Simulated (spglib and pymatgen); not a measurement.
**GdAg2 in I4/mmm**

Space group I4/mmm (No. 139); a = b = 3.740 Å, c = 9.339 Å, α = β = γ = 90.00°

| atom | site | symmetry | x | y | z |
|---|---|---|---|---|---|
| Gd | 2a | 4/mmm | 0.0000 | 0.0000 | 0.0000 |
| Ag | 4e | 4mm | 0.0000 | 0.0000 | 0.3272 |

All Gd atoms are moved by 0.15 Å along [100], the rest is kept.

Question: Give the symmetry of the changed crystal and its independent sites.

Answer: Orthorhombic, point group mm2 (order 4, from 16), Pearson symbol oI6. Geometry alone; nothing is said of energy. Sites in one of the equivalent settings:

Space group Imm2 (No. 44); a = 3.7398 Å, b = 9.3391 Å, c = 3.7398 Å, α = 90.00°, β = 90.00°, γ = 90.00°

```csv
atom,site,symmetry,x,y,z
Gd,2a,mm2,0.0000,0.0000,0.9599
Ag,4d,m..,0.0000,0.3272,0.0000
```

The structure is the DFT-relaxed one (GGA, GGA+U or r2SCAN) of Materials Project entry mp-19783. Worked out with spglib and pymatgen to 0.01 Å.
